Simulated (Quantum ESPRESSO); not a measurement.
**Band energies of K$_{2}$NaCoF$_{6}$**

```
K2NaCoF6
1.0
    0.00000     4.14146     4.14146
    4.14146     0.00000     4.14146
    4.14146     4.14146     0.00000
F Na K Co
6 1 2 1
Direct
  0.22619   0.22619   0.77381
  0.77381   0.77381   0.22619
  0.77381   0.22619   0.22619
  0.22619   0.77381   0.77381
  0.22619   0.77381   0.22619
  0.77381   0.22619   0.77381
  0.50000   0.50000   0.50000
  0.25000   0.25000   0.25000
  0.75000   0.75000   0.75000
  0.00000   0.00000   0.00000
```

LDA (Quantum ESPRESSO, PseudoDojo norm-conserving, 96 Ry, no spin-orbit coupling); path ΓXWKΓLUWLK,UX; energies in eV from the valence-band maximum.

```
k (1/Å)  point  band 39  band 40  band 41  band 42  band 43  band 44  band 45  band 46
-------  -----  -------  -------  -------  -------  -------  -------  -------  -------
0.00         Γ    -2.59    -2.59    -0.13    -0.13    -0.13     1.22     1.22     4.21
0.38              -2.78    -2.60    -0.15    -0.06    -0.06     1.08     1.23     5.12
0.76         X    -3.01    -2.61    -0.16     0.00     0.00     0.88     1.23     6.66
0.76         W    -2.78    -2.78    -0.08    -0.08     0.00     0.97     1.18     7.28
1.03         K    -2.91    -2.69    -0.12    -0.03    -0.02     0.96     1.19     6.98
1.43              -2.74    -2.68    -0.11    -0.08    -0.08     1.16     1.17     5.21
1.83         Γ    -2.59    -2.59    -0.13    -0.13    -0.13     1.22     1.22     4.21
2.16              -2.71    -2.66    -0.11    -0.09    -0.09     1.19     1.19     4.89
2.49         L    -2.83    -2.74    -0.11    -0.06    -0.06     1.15     1.15     6.31
2.72              -2.82    -2.75    -0.10    -0.06    -0.04     1.08     1.16     6.55
2.95         U    -2.91    -2.69    -0.12    -0.03    -0.02     0.96     1.19     6.98
2.95         W    -2.78    -2.78    -0.08    -0.08     0.00     0.97     1.18     7.28
3.22              -2.80    -2.76    -0.09    -0.07    -0.03     1.06     1.16     6.62
3.49         L    -2.83    -2.74    -0.11    -0.06    -0.06     1.15     1.15     6.31
3.72              -2.82    -2.75    -0.10    -0.06    -0.04     1.08     1.16     6.55
3.95         K    -2.91    -2.69    -0.12    -0.03    -0.02     0.96     1.19     6.98
3.95         U    -2.91    -2.69    -0.12    -0.03    -0.02     0.96     1.19     6.98
4.22         X    -3.01    -2.61    -0.16     0.00     0.00     0.88     1.23     6.66
```

The LDA gap is direct, 0.88 eV at X. Another valence extremum on the path lies within 0.02 eV, too close to call.

The 3d shell has no Hubbard U; the runs are without spin polarisation, and magnetic order was not tried.

Geometry of the Materials Project entry, not relaxed at this level.

The structure is a Materials Project entry; no match was found in the copy of COD used, and its stability was not checked.
